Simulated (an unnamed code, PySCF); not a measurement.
Gas-phase reaction in SMILES: [CH2]C(C)OC -> CC(C)C[O]
Structures are relaxed separately at B3LYP-D3(BJ)/def2-TZVP in the unnamed code, one conformer each, not searched for the lowest.

Quantity: isomerisation energy (enthalpy at 298 K, with B3LYP-D3(BJ) rigid-rotor harmonic-oscillator terms from PySCF), in kJ/mol. Cores are frozen in the correlated levels unless marked. UHF or UKS for open shells. No spin-orbit coupling. No relativistic terms. CBS marks a two-point X^-3 extrapolation of the correlation energy; Hartree-Fock from the larger set.

```csv
level,program,isomerisation energy (kJ/mol)
SVWN5/def2-TZVPD,unnamed code,-23.7
B3LYP-D3(BJ)/def2-TZVPD,unnamed code + dftd3,-28.8
PBE0/def2-SVP,unnamed code,-34.2
PBE0-D3(BJ)/def2-TZVP,unnamed code + dftd3,-32.5
r2SCANh/def2-TZVPD,unnamed code,?
B2PLYP/def2-TZVPD,unnamed code,-21.8
CCSD/cc-pVTZ,unnamed code,?
CCSD/cc-pVQZ,unnamed code,?
"CCSD(T)/CBS(cc-pVTZ,cc-pVQZ)",unnamed code,?
```

Question: Fill in the missing entries.

Answer: 
- r2SCANh/def2-TZVPD, isomerisation energy (kJ/mol): -26.3
- CCSD/cc-pVTZ, isomerisation energy (kJ/mol): -26.4
- CCSD/cc-pVQZ, isomerisation energy (kJ/mol): -24.3
- CCSD(T)/CBS(cc-pVTZ,cc-pVQZ), isomerisation energy (kJ/mol): -21.3
